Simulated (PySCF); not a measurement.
Gas-phase reaction: 2 SiH₃ = Si₂H₅ + H

Computed with PySCF (xtb for GFN2) and rigid-rotor harmonic-oscillator thermochemistry at 1 bar. † marks an energy on the PBE0/def2-TZVP geometry and frequencies; other levels use their own. MP2 freezes the core. Open shells (unrestricted): SiH₃ (multiplicity 2), Si₂H₅ (multiplicity 2), H (multiplicity 2). GFN2 has no spin-polarisation term. B3LYP is the form with VWN-RPA correlation. Si₂H₅: computed as isolated molecules; such fragments, hydroxides, amides, oligomers or adducts are transient or little studied in the gas. MP2 isn't extrapolated to the basis-set limit.

```json
[
 {"level": "B3LYP/def2-TZVP†", "ΔH°(298 K), kJ": "69"},
 {"level": "BLYP/def2-TZVP†", "ΔH°(298 K), kJ": "(withheld)"},
 {"level": "GFN2-xTB", "ΔH°(298 K), kJ": "119"},
 {"level": "MP2/def2-SVP†", "ΔH°(298 K), kJ": "51"},
 {"level": "MP2/def2-TZVPP†", "ΔH°(298 K), kJ": "48"},
 {"level": "PBE/def2-SVP", "ΔH°(298 K), kJ": "(withheld)"},
 {"level": "PBE/def2-TZVP†", "ΔH°(298 K), kJ": "(withheld)"},
 {"level": "r2SCAN/def2-TZVP†", "ΔH°(298 K), kJ": "(withheld)"},
 {"level": "ωB97X-V/def2-TZVP†", "ΔH°(298 K), kJ": "45"}
]
```

Question: Fill in the missing entries.

Answer: 
- BLYP/def2-TZVP†, ΔH°(298 K), kJ: 71
- PBE/def2-SVP, ΔH°(298 K), kJ: 45
- PBE/def2-TZVP†, ΔH°(298 K), kJ: 46
- r2SCAN/def2-TZVP†, ΔH°(298 K), kJ: 57
